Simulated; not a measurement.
Reaction: C3H5F (SMILES C1CC1F) → F (doublet) + C3H5 (SMILES [CH]1CC1, doublet) (the C-F bond breaks)
Each species at its own B3LYP-D3(BJ)/def2-TZVP minimum.

Total energies in hartree. Radicals and triplets start from unrestricted determinants; spin-orbit coupling is neglected. Cores are frozen in correlated methods. No relativity.

| species | HF/cc-pVTZ | CCSD(T)/cc-pVTZ | HF/cc-pVQZ | CCSD(T)/cc-pVQZ | CCSD(T)/cc-pVDZ | CCSDT(Q)/cc-pVDZ |
|---|---|---|---|---|---|---|
| 1: C3H5F (SMILES FC1CC1) | -215.98747 | -216.79765 | -216.00337 | -216.86443 | -216.57138 | -216.57335 |
| 2: F (doublet) | -99.40552 | -99.62036 | -99.41377 | -99.65026 | -99.52757 | -99.52776 |
| 3: C3H5 (SMILES [CH]1CC1, doublet) | -116.45667 | -116.98652 | -116.46408 | -117.02016 | -116.86558 | -116.86718 |

Question: Work out the bond dissociation energy (electronic) in kcal/mol: take Hartree-Fock from cc-pVQZ, extrapolate the CCSD(T) correlation energy as X^-3 (X = 3, 4), and add CCSDT(Q) - CCSD(T) in cc-pVDZ. 1 hartree = 627.51 kcal/mol.

Answer: 
Species 1: correlation (64·(-0.86106) - 27·(-0.81018))/37 = -0.89819; step -0.00197; E1 = -216.00337 + (-0.89819) + (-0.00197) = -216.90353
Species 2: correlation (64·(-0.23649) - 27·(-0.21484))/37 = -0.25229; step -0.00019; E2 = -99.41377 + (-0.25229) + (-0.00019) = -99.66625
Species 3: correlation (64·(-0.55608) - 27·(-0.52985))/37 = -0.57522; step -0.00160; E3 = -116.46408 + (-0.57522) + (-0.00160) = -117.04090
-1·E1 +1·E2 +1·E3 = 0.19638 hartree = 123.2 kcal/mol.
